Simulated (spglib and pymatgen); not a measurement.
Film: MnSiNi, Pnma (No. 62), a = 5.9314 Å, b = 3.5356 Å, c = 6.8491 Å, α = β = γ = 90.00°.

Substrate: AlN, P6₃mc (No. 186), a = b = 3.1286 Å, c = 5.0170 Å, α = β = 90.00°, γ = 120.00°; face (100).

Problem. How well do low-index faces of MnSiNi match AlN (100)? Give a small common cell within about 3 % in length and 1 % in angle.

Solution. This is not unique; one that fits is lattice matching after Zur and McGill, cells up to 250 Å², about 3 % in length and 1 % in angle, strain as put on the film; geometry alone, chemistry at the interface ignored.

| film face | film meshes | substrate meshes | area (Å²) | side 1 (Å) | side 2 (Å) | angle (°) | strain 1 (%) | strain 2 (%) |
|---|---|---|---|---|---|---|---|---|
| (100) | 6 | 9 | 141.3 | 10.64 | 13.74 | 75.0 | +0.3 | -2.9 |
| (010) | 6 | 15 | 235.4 | 13.48 | 17.74 | 79.9 | -1.6 | -2.1 |
| (001) | 6 | 8 | 125.6 | 10.51 | 12.51 | 72.7 | -0.9 | +1.1 |
| (110) | 5 | 15 | 235.4 | 15.05 | 15.64 | 90.0 | -1.9 | +1.5 |

AlN: Coordinates from mp-661 of the Materials Project (computed, not measured).

Coordinates from mp-20949 of the Materials Project (computed, not measured). (spglib and pymatgen; tolerance 0.01 Å.)
